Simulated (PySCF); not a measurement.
Gas-phase reaction: 4 HCl + 4 C₃H₄ (allene) = 4 C₂H₃Cl + C₄H₈ (trans-2-butene)

Computed with PySCF and rigid-rotor harmonic-oscillator thermochemistry at 1 bar. † marks an energy on the PBE0/def2-TZVP geometry and frequencies; other levels use their own. CCSD(T) freezes the core. 6-31G* has spherical d functions here. All species are closed-shell singlets. B3LYP is the form with VWN-RPA correlation. CCSD(T) isn't extrapolated to the basis-set limit. The harmonic model lacks anharmonicity and excited electronic states, which grow with temperature; levels with a mode under 35 cm⁻¹ are left out. Internal rotation in C₄H₈ (trans-2-butene) is treated as a harmonic vibration of one conformer, which makes the entropy rough.

ΔH° and ΔS° at 298 K: B3LYP/def2-TZVP† -259 kJ, -372 J/K; CCSD(T)/def2-SVP† -308 kJ, -372 J/K; HF/6-31G* -352 kJ, -370 J/K; HF/def2-TZVP† -264 kJ, -372 J/K; PBE0/def2-QZVP† -322 kJ, -372 J/K; PBE0/def2-TZVP -333 kJ, -372 J/K.

With the heat capacities included, give log10 K (1 bar) at 600, 800, 1000, 1200, 2500 K from B3LYP/def2-TZVP†, CCSD(T)/def2-SVP†, HF/6-31G*, HF/def2-TZVP†, PBE0/def2-QZVP†, PBE0/def2-TZVP.


```json
[
 {"T (K)": "600", "B3LYP/def2-TZVP†": "2.7", "CCSD(T)/def2-SVP†": "7.1", "HF/6-31G*": "10.9", "HF/def2-TZVP†": "3.2", "PBE0/def2-QZVP†": "8.2", "PBE0/def2-TZVP": "9.2"},
 {"T (K)": "800", "B3LYP/def2-TZVP†": "-3.1", "CCSD(T)/def2-SVP†": "0.1", "HF/6-31G*": "3.0", "HF/def2-TZVP†": "-2.7", "PBE0/def2-QZVP†": "1.0", "PBE0/def2-TZVP": "1.7"},
 {"T (K)": "1000", "B3LYP/def2-TZVP†": "-6.6", "CCSD(T)/def2-SVP†": "-4.0", "HF/6-31G*": "-1.7", "HF/def2-TZVP†": "-6.3", "PBE0/def2-QZVP†": "-3.3", "PBE0/def2-TZVP": "-2.7"},
 {"T (K)": "1200", "B3LYP/def2-TZVP†": "-8.9", "CCSD(T)/def2-SVP†": "-6.7", "HF/6-31G*": "-4.9", "HF/def2-TZVP†": "-8.6", "PBE0/def2-QZVP†": "-6.1", "PBE0/def2-TZVP": "-5.7"},
 {"T (K)": "2500", "B3LYP/def2-TZVP†": "-14.6", "CCSD(T)/def2-SVP†": "-13.5", "HF/6-31G*": "-12.7", "HF/def2-TZVP†": "-14.4", "PBE0/def2-QZVP†": "-13.2", "PBE0/def2-TZVP": "-13.0"}
]
```
